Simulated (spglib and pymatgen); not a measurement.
Cs₂RbCeCl₆: a form to analyse

```yaml
crystal:
  lattice:
    - [0.00000, 5.89588, 5.89588]
    - [5.89588, 0.00000, 5.89588]
    - [5.89588, 5.89588, 0.00000]
  atoms:
    - { symbol: Cs, position: [0.75000, 0.75000, 0.75000] }
    - { symbol: Cs, position: [0.25000, 0.25000, 0.25000] }
    - { symbol: Rb, position: [0.50000, 0.50000, 0.50000] }
    - { symbol: Ce, position: [0.00000, 0.00000, 0.00000] }
    - { symbol: Cl, position: [0.76679, 0.23321, 0.23321] }
    - { symbol: Cl, position: [0.23321, 0.76679, 0.76679] }
    - { symbol: Cl, position: [0.23321, 0.76679, 0.23321] }
    - { symbol: Cl, position: [0.76679, 0.23321, 0.76679] }
    - { symbol: Cl, position: [0.23321, 0.23321, 0.76679] }
    - { symbol: Cl, position: [0.76679, 0.76679, 0.23321] }
```

Question: Convert this structure to an XYZ file.

Answer: 
```xyz
10
Lattice="0.0000 5.8959 5.8959 5.8959 0.0000 5.8959 5.8959 5.8959 0.0000" Properties=species:S:1:pos:R:3 pbc="T T T"
Cs     8.8438     8.8438     8.8438
Cs     2.9479     2.9479     2.9479
Rb     5.8959     5.8959     5.8959
Ce     0.0000     0.0000     0.0000
Cl     2.7500     5.8959     5.8959
Cl     9.0418     5.8959     5.8959
Cl     5.8959     2.7500     5.8959
Cl     5.8959     9.0418     5.8959
Cl     5.8959     5.8959     2.7500
Cl     5.8959     5.8959     9.0418
```

Coordinates from mp-1112520 of the Materials Project (computed, not measured). Worked out with spglib and pymatgen to 0.01 Å.
